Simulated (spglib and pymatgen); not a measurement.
Space group R-3, hexagonal axes (No. 148); a = b = 11.490 Å, c = 6.943 Å, α = β = 90.00°, γ = 120.00°

```
atom  site  symmetry       x       y       z
----  ----  --------  ------  ------  ------
Lu      9d        -1  0.5000  0.5000  0.5000
Lu      3b       -3.  0.0000  0.0000  0.5000
H      18f         1  0.1188  0.1959  0.2386
H      18f         1  0.0921  0.3575  0.1876
O      18f         1  0.1607  0.1556  0.3194
O      18f         1  0.0538  0.2764  0.1060
```

Q: List the strongest reflections for Cu Kα radiation (λ = 1.54184 Å).

A: Simulated powder pattern, Cu Kα, λ = 1.54184 Å (kinematic, ideal powder, no thermal factors, no anomalous dispersion; the 30 strongest lines at most, above 1 %, up to 2θ = 90°):

```
2θ (°)  I/Imax (%)                       hkl
------  ----------  ------------------------
21.98          100                (0 2 -2 1)
31.14           37                (2 2 -4 0)
31.42           35                (2 0 -2 2)
34.99          1.7    (1 3 -4 1)+(4 -3 -1 1)
35.18          1.3    (3 -2 -1 2)+(1 2 -3 2)
38.44           21                (4 0 -4 1)
38.92          7.1                    (0003)
44.82           17                (0 4 -4 2)
50.27           26    (6 -4 -2 1)+(2 4 -6 1)
50.65           26    (2 2 -4 3)+(4 -2 -2 3)
55.40          9.7                (6 0 -6 0)
55.58           19    (6 -2 -4 2)+(4 2 -6 2)
56.12          9.4                (0 2 -2 4)
64.93          5.0                (4 4 -8 0)
65.58          4.9                (4 0 -4 4)
69.44          8.5    (6 2 -8 1)+(8 -2 -6 1)
69.76          7.1     (6 0 -6 3)+(0 6 -6 3)
70.40          4.1                (2 0 -2 5)
73.91          7.5    (2 6 -8 2)+(8 -6 -2 2)
74.38          7.5    (2 4 -6 4)+(6 -4 -2 4)
78.05          3.7                (0 8 -8 1)
78.35          7.1    (8 -4 -4 3)+(4 4 -8 3)
78.96          3.5                (0 4 -4 5)
82.35          3.0                (8 0 -8 2)
86.39          5.0  (4 6 -10 1)+(10 -6 -4 1)
87.28          5.0    (6 -2 -4 5)+(4 2 -6 5)
```

Structure: Materials Project mp-625468, relaxed with DFT. By spglib and pymatgen, symprec 0.01 Å.
